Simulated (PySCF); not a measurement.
BH3Na, SMILES [BH3-][Na], charge -1. Geometry: B3LYP-D3(BJ)/def2-TZVPD.

**Question.** Give the equilibrium geometry at B3LYP-D3(BJ)/def2-TZVPD (PySCF confirms it by a frequency run) as bond lengths and angles, and its point group. (The exact figures need the calculation; the answer reports its results.)

**Answer.** point group C3v.
Atoms: B1 Na2 H3 H4 H5. Bonds (Å): B1–Na2 2.963, B1–H3 1.200, B1–H4 1.200, B1–H5 1.200. Angles (°): Na2–B1–H3 93.7, Na2–B1–H4 93.7, Na2–B1–H5 93.7, H3–B1–H4 119.6, H3–B1–H5 119.6, H4–B1–H5 119.6.
Charge -1, spin multiplicity 1.
